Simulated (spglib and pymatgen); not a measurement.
The cell below is in an arbitrary setting: basis, origin, orientation and order of atoms are not standard.

```cif
data_Dy8O24W4
_chemical_formula_sum 'Dy8 O24 W4'
_space_group_name_H-M_alt 'P 1'
_space_group_IT_number 1
_cell_length_a 12.54842
_cell_length_b 5.33655
_cell_length_c 13.12239
_cell_angle_alpha 66.004
_cell_angle_beta 145.547
_cell_angle_gamma 115.168
loop_
_space_group_symop_operation_xyz
  'x, y, z'
loop_
_atom_site_label
_atom_site_type_symbol
_atom_site_fract_x
_atom_site_fract_y
_atom_site_fract_z
_atom_site_occupancy
Dy1 Dy 0.67662 0.64622 0.84511 1
Dy2 Dy 0.55152 0.39362 0.04761 1
Dy3 Dy 0.17662 0.77142 0.84511 1
Dy4 Dy 0.92642 0.11622 0.25011 1
Dy5 Dy 0.42642 0.99102 0.25011 1
Dy6 Dy 0.05152 0.36882 0.04761 1
Dy7 Dy 0.55152 0.31372 0.54761 1
Dy8 Dy 0.05152 0.44872 0.54761 1
O1 O 0.48372 0.27712 0.68161 1
O2 O 0.17882 0.90992 0.53751 1
O3 O 0.67882 0.12732 0.53751 1
O4 O 0.31602 0.64722 0.83371 1
O5 O 0.28702 0.11522 0.26151 1
O6 O 0.08282 0.33552 0.89881 1
O7 O 0.61932 0.68072 0.41361 1
O8 O 0.02022 0.97532 0.19641 1
O9 O 0.13522 0.81622 0.98511 1
O10 O 0.46782 0.94622 0.11011 1
O11 O 0.78352 0.63812 0.75791 1
O12 O 0.81602 0.07202 0.83371 1
O13 O 0.42422 0.85252 0.55771 1
O14 O 0.96782 0.52382 0.11011 1
O15 O 0.28352 0.16772 0.75791 1
O16 O 0.63522 0.23862 0.98511 1
O17 O 0.58282 0.78712 0.89881 1
O18 O 0.98372 0.08172 0.68161 1
O19 O 0.81952 0.12432 0.33731 1
O20 O 0.78702 0.69042 0.26151 1
O21 O 0.92422 0.63512 0.55771 1
O22 O 0.52022 0.42692 0.19641 1
O23 O 0.31952 0.59472 0.33731 1
O24 O 0.11932 0.48532 0.41361 1
W1 W 0.40962 0.01402 0.76921 1
W2 W 0.19342 0.74842 0.32601 1
W3 W 0.90962 0.02142 0.76921 1
W4 W 0.69342 0.74102 0.32601 1
```

### Question
Reduce this cell to its standard setting and name the space group.

### Answer
Monoclinic, point group 2/m, Pearson symbol mP36; the primitive cell holds 36 atoms. Sites, in one of the equivalent choices of origin:

Space group P2/c (No. 13); a = 7.6221 Å, b = 5.3365 Å, c = 11.3571 Å, α = γ = 90.00°, β = 104.50°

```tsv
atom	site	symmetry	x	y	z
Dy	2e	2	0.0000	0.7376	0.2500
Dy	4g	1	0.2025	0.1874	0.0776
Dy	2f	2	0.5000	0.6825	0.2500
W	4g	1	0.2784	0.2537	0.3865
O	4g	1	0.0625	0.0388	0.3962
O	4g	1	0.1488	0.5242	0.4301
O	4g	1	0.2139	0.4624	0.2284
O	4g	1	0.2897	0.0148	0.7717
O	4g	1	0.3660	0.1523	0.5482
O	4g	1	0.4899	0.3587	0.1126
```

The structure is the DFT-relaxed one (GGA, GGA+U or r2SCAN) of Materials Project entry mp-770559. Analysis: spglib and pymatgen, 0.01 Å.
